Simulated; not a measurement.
**A faulty run on generalised stacking fault on (110) of a LiCl-LiBr solid solution (56 atoms)**

Program: an electronic-structure code. The cell: 28 Li, 10 Br and 18 Cl.

input.yaml reads:

```yaml
crystal:
  lattice:
    - [7.44767, 0.0, 0.0]
    - [0.0, 5.2663, 0.0]
    - [0.93096, 0.0, 26.26686]
  atoms:
    - { symbol: Li, position: [0.87779, 0.00218, 0.992] }
    - { symbol: Br, position: [0.741, 0.0014, 0.07085] }
    - { symbol: Li, position: [0.98268, 0.99891, 0.14148] }
    - { symbol: Cl, position: [0.7223, 0.00223, 0.21221] }
    - { symbol: Li, position: [0.96552, 0.00101, 0.28303] }
    - { symbol: Cl, position: [0.7049, 0.00063, 0.35393] }
    - { symbol: Li, position: [0.94548, 0.00064, 0.42515] }
    - { symbol: Cl, position: [0.68797, 0.00185, 0.49638] }
    - { symbol: Li, position: [0.93115, 0.00041, 0.56668] }
    - { symbol: Cl, position: [0.67139, 0.00094, 0.63754] }
    - { symbol: Li, position: [0.91277, 0.00077, 0.70841] }
    - { symbol: Cl, position: [0.65274, 0.99799, 0.77951] }
    - { symbol: Li, position: [0.89306, 0.9998, 0.85007] }
    - { symbol: Cl, position: [0.63476, 0.00101, 0.92026] }
    - { symbol: Li, position: [0.37769, 0.00418, 0.99257] }
    - { symbol: Br, position: [0.24207, 0.00428, 0.07067] }
    - { symbol: Li, position: [0.48118, 0.00107, 0.14098] }
    - { symbol: Cl, position: [0.22178, 0.00244, 0.2126] }
    [... 32 atom lines left out ...]
    - { symbol: Li, position: [0.67028, 0.49871, 0.6377] }
    - { symbol: Br, position: [0.41127, 0.49958, 0.70849] }
    - { symbol: Li, position: [0.65244, 0.50001, 0.77954] }
    - { symbol: Br, position: [0.39148, 0.50152, 0.85002] }
    - { symbol: Li, position: [0.6338, 0.49745, 0.92088] }
    - { symbol: Br, position: [0.37512, 0.50399, 0.99235] }
kpoints:
  mp_grid: { grid: [2, 3, 1] }
hamiltonian:
  xc: pbe
scf:
  occupations: { method: tetrahedron }
  eigensolver: { kind: { support_functions: { accuracy: low } } }
  mixing: { beta: 0.2 }
  max_iter: 50
output:
  forces: true
```

Run with:

```sh
$ dft run input.yaml --threads 4 --pin off --max-ram 8192MiB --backend cpu --events-out ev --progress --plain --runs-dir out
```

Output:

```text
Error: scf.eigensolver.kind.support_functions with scf.occupations.method: tetrahedron|tetrahedron_uncorrected — tetrahedra are not implemented on support functions; set another scf.occupations.method, or use scf.eigensolver.kind: auto
```

It took 0.02 s on 4 threads of Arm Neoverse V2, shared host; peak memory 0.03 GiB.

Q: Name the fault and the fix.

Tetrahedra on support functions: support_functions.accuracy = "low", scf.mixing.beta = 0.2, scf.occupations.method = "tetrahedron" and scf.occupations.width removed.

The fix is to go back to the occupations of the reference.

The program refused it before any cycle.

[Logs are printed without paths, hosts, clocks, repeated set-up lines and the standing remarks that a program may print on its own settings, such as how far it seeks lower states.]

[Hosts, paths, dates, database ids (printed as entryN), source tags and the programs' standing remarks are cut or masked in the printed files.]
